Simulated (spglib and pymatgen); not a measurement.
Simulated powder pattern, Fe Kα, λ = 1.93735 Å (kinematic, ideal powder, no thermal factors, no anomalous dispersion; the 14 strongest lines at most, above 1 %, up to 2θ = 90°):

```tsv
2θ (°)	I/Imax (%)
27.84	41
31.74	25
35.95	100
38.98	7.7
40.56	35
42.27	27
48.70	16
54.94	26
62.56	19
63.84	17
64.85	12
66.18	14
68.64	14
82.14	8.4
```

Task: To which candidate does the pattern belong?
A) Cs2Zn3S4, Ibam (No. 72), a = 5.8280 Å, b = 11.3705 Å, c = 13.9710 Å, α = β = γ = 90.00°
B) Cs2Co3S4, Ibam (No. 72), a = 5.4137 Å, b = 10.8922 Å, c = 13.6141 Å, α = β = γ = 90.00°
C) Cs2Hg3S4, Ibam (No. 72), a = 6.3454 Å, b = 11.7857 Å, c = 14.5744 Å, α = β = γ = 90.00°
D) Cs2Mn3S4, Ibam (No. 72), a = 6.0833 Å, b = 11.6128 Å, c = 14.1715 Å, α = β = γ = 90.00°

Result: D, Cs2Mn3S4, Ibam (No. 72), a = 6.0833 Å, b = 11.6128 Å, c = 14.1715 Å, α = β = γ = 90.00°

Other candidates: Cs2Hg3S4, DFT-relaxed, Materials Project mp-1105419; Cs2Co3S4, DFT-relaxed, Materials Project mp-558911; Cs2Zn3S4, DFT-relaxed, Materials Project mp-505633.

Structure: Materials Project mp-2884, relaxed with DFT. (spglib and pymatgen; tolerance 0.01 Å.)
